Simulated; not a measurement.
Checking a run of the unnamed code on CdSe (F-43m, 2 atoms in the cell). The aim is a self-consistent single point with DFT, PBEsol, plane waves, default PAW files made with PBE.

Input as run:

Input for the unnamed code:
```yaml
# CdSe
crystal:
  lattice:
    - [0.000000, 3.070270, 3.070270]
    - [3.070270, 0.000000, 3.070270]
    - [3.070270, 3.070270, 0.000000]
  atoms:
    - { symbol: Cd, position: [0.000000, 0.000000, 0.000000] }
    - { symbol: Se, position: [0.750000, 0.750000, 0.750000] }
basis:
  ecutwfc: 145.0
kpoints:
  mp_grid:
    grid: [8, 8, 8]
hamiltonian:
  xc: pbesol
  pseudopotentials:
    kind: paw
scf:
  occupations:
    method: fixed
output:
  forces: true
  eigenvalues: true
  stress: true
```

Log, with long lists cut:

```
WARN basis.ecutwfc = 145 eV is below the records' recommended cutoff, and the density's cutoff is lower with it unless basis.ecutrho_ratio is high enough to …
   [... lines left out ...]
Crystal: 2 atoms, lattice volume = 57.884 Å³
Basis set: ecut = 145 eV, 259 PW (Γ), exchange–correlation on 36×36×36 points (8 copies of the dense FFT grid, shifted against one another)
Bands: 22, of which v1, the nominal top of the filled ones, is band 18 counted from 1 (17 counted from 0)
Symmetry: 24 space group operations
Space group: F-43m (ITA 216), of the structure as read, at distance tolerance 3.9e-5 Å
k-points: 29 of 512 (time reversal used)
PAW frozen core: Cd, regenerated for the run's functional, and the local potential with it
PAW frozen core: Se, regenerated for the run's functional, and the local potential with it
Initial density: superposition of atomic densities (neutral atoms: chi_scale 0, normalization atom), corrected by the library's trained network
Initial wavefunctions: pseudopotential atomic-orbital guess
Eigensolver: davidson
Functional: x = pbesol(κ = 0.804, μ = 0.12345679012345678), c = pbesol(β = 0.046)
SCF iter   1: F=—  HF=-13527.956488 eV  |F-HF|=—  |Δ(HF+E_count)|=         —  Δρ=3.85e-1  dr2=5.28e1  ethr=1.77e-3  ⟨swp⟩=3.0  Hψ=2041  notcnv=0  defer=52
all-band conjugate gradients solve this SCF's bands
   [... lines left out ...]
WARN: the bands overlap at the fill by count (18 filled at each k-point of a channel) …
SCF 1 converged in 8 iterations: F = -13496.010129 eV  dr2 = 3.49e-8
Free energy (F): -13496.010129 eV
Internal energy: -13496.010129 eV  (E = F + TS)
E sigma→0 (E₀):  -13496.010129 eV
Fermi energy:    6.538424 eV
--- Forces (eV/Å), atoms counted from 1 ---
  atom   1  Cd    -0.00000000     0.00000000     0.00000000
  atom   2  Se    -0.00000000    -0.00000000     0.00000000
--- Stress (GPa, compression-positive) ---
        4.390926      -0.000000      -0.000000
       -0.000000       4.390926       0.000000
       -0.000000       0.000000       4.390926
  P = ⅓ Tr σ = 4.3909 GPa (43.909 kbar)
  The stress holds the Pulay correction. Without it, at fixed plane waves, as pw.x and ABINIT print it: P = -1029.7387 GPa
```

Can these results be used? Check the input.

The run is not sound. The fault is a basis or grid far too coarse for these potentials. The error of an incomplete plane-wave basis or grid does not cancel at such settings. To fix it, restore the cutoff that the potentials need and check convergence. The run converged in 8 iterations without an error; against the sound input the free energy rises by 56.7 eV/atom, the pressure goes from -1.41 to 4.39 GPa and no clean gap remains on the mesh (levels overlap or are partly filled), against 0.43 eV before. The full log also holds (shortened here): “WARN: iter 1: σ=0 fill of 18 bands saw a band overlap (occupied 8.1625 eV > unoccupied 7.7942 eV) — on an unconverged iterate often a transient of an (band_overlap_at_count)” and “WARN: iter 4: σ=0 fill of 18 bands saw a band overlap (occupied 6.7013 eV > unoccupied 6.6720 eV) — on an unconverged iterate often a transient of an (band_overlap_at_count)”. At a fixed set of plane waves, without the program's Pulay estimate, the pressure is -1029.74 GPa against -1.43 GPa.

An input that runs soundly differs in these lines (not the only fix; some lines may just follow from the change or write a value another way):
```diff
-basis:
-  ecutwfc: 145.0
```

With that input, the run converged in 6 iterations: free energy E − TS (on the zero of these files) -13609.4017 eV; top of the valence band (on the code's own zero) 6.94 eV; gap on the k-point mesh 0.43 eV; pressure -1.41 GPa (DFT, PBEsol, plane waves, default PAW files made with PBE).

On the sound input: the starting cell comes from a database of computed structures (which also holds hypothetical and non-ambient phases and stackings), without a prior relaxation at this level. The unnamed code's pressure includes its estimate of the finite-basis (Pulay) stress.
